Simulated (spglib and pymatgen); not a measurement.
## Ba(ScTe₂)₂ structure problem

```cif
data_Ba4Sc8Te16
_chemical_formula_sum 'Ba4 Sc8 Te16'
_space_group_name_H-M_alt 'Pnma'
_space_group_IT_number 62
_space_group_name_Hall '-P 2ac 2n'
_cell_length_a 13.46111
_cell_length_b 4.32266
_cell_length_c 15.70785
_cell_angle_alpha 90.000
_cell_angle_beta 90.000
_cell_angle_gamma 90.000
loop_
_atom_site_label
_atom_site_type_symbol
_atom_site_symmetry_multiplicity
_atom_site_Wyckoff_symbol
_atom_site_fract_x
_atom_site_fract_y
_atom_site_fract_z
_atom_site_occupancy
Ba1 Ba 4 c 0.23790 0.25000 0.67183 1
Sc1 Sc 4 c 0.05636 0.25000 0.89017 1
Sc2 Sc 4 c 0.08007 0.25000 0.40358 1
Te1 Te 4 c 0.02808 0.75000 0.28505 1
Te2 Te 4 c 0.08676 0.25000 0.07340 1
Te3 Te 4 c 0.29716 0.25000 0.35051 1
Te4 Te 4 c 0.37880 0.25000 0.02610 1
```

Problem. List the strongest reflections for neutron radiation (λ = 1.5401 Å).

Solution. Simulated powder pattern, neutron, λ = 1.5401 Å (kinematic, ideal powder, no thermal factors, coherent scattering alone; the 30 strongest lines at most, above 1 %, up to 2θ = 90°):

```
2θ (°)  d (Å)  I/Imax (%)          hkl
------  -----  ----------  -----------
13.04   6.784          34        (102)
13.14   6.731          61        (200)
22.62   3.927          43        (004)
22.80   3.896          63        (302)
24.39   3.645          72        (112)
24.45   3.637          30        (210)
26.71   3.333          40        (013)
27.54   3.236          48        (113)
28.83   3.093          33        (402)
29.21   3.054          40        (311)
31.45   2.841          47        (114)
33.55   2.668          77        (214)
33.71   2.655          71        (410)
34.21   2.618          39  (411)+(006)
36.79   2.440          43        (206)
40.80   2.209          42        (116)
40.98   2.200         100        (414)
41.09   2.194          41        (512)
41.74   2.161          89        (020)
42.50   2.125          64        (216)
45.20   2.004          28        (316)
48.09   1.890          32        (322)
48.79   1.864          29        (416)
56.85   1.618          41        (226)
67.69   1.383          33        (328)
72.05   1.309          40        (718)
75.50   1.258          30        (824)
75.69   1.255          39        (434)
76.16   1.249          26     (2 2 10)
76.24   1.247          48     (1 1 12)
```

Coordinates from mp-17501 of the Materials Project (computed, not measured). Worked out with spglib and pymatgen to 0.01 Å.
